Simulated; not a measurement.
A run for the program: R-wB97M-V/def2-TZVPPD on AsH3 (SMILES [AsH3]) with ghost functions, monomers drawn apart or pushed together. Files ending in .json are basis or fitting sets from the Basis Set Exchange.

Input for the program:
```yaml
crystal:
  periodic: [false, false, false]
  atoms:
    - {symbol: As, position_ang: [-0.01412314, -0.06220179, 3.38254579]}
    - {symbol: H, position_ang: [1.20877400, 0.84013980, 3.47066395]}
    - {symbol: H, position_ang: [0.84140933, -1.31411870, 3.24765202]}
    - {symbol: H, position_ang: [-0.09379915, -0.20594326, 4.90224641]}
basis:
  gaussian:
    orbitals: def2-TZVPPD.json
    ghost_atoms:
      - {symbol: C, position_ang: [0.67961374, 0.21391318, -0.39599654]}
      - {symbol: N, position_ang: [1.23491063, 0.01474633, 0.58633894]}
      - {symbol: H, position_ang: [0.16018253, 0.39957832, -1.30911524]}
hamiltonian:
  xc: {name: wB97M-V}
scf: {lower_state_search: off}
```

The head of its log:

```
Functional definition: wB97M-V
[...]
these checks for a lower state are left out or cut short: stability, starts, cluster_reference, orbital_swaps, neighbouring_geometries, increment
integrals: 0.13 GiB planned
980 factors; their error is unknown
integrals: 0.16 GiB planned
261 factors; integrals over basis functions are off by at most 3.6e-5 eV
mean field: 1.05 GiB planned
mean field evaluation 1: about -60885.7799 eV, gradient 9.4e0 eV
mean field evaluation 2: about -60885.8975 eV, gradient 5.9e0 eV
```

Question: Give the final energy of this run.

Answer: -2237.5218 hartree.
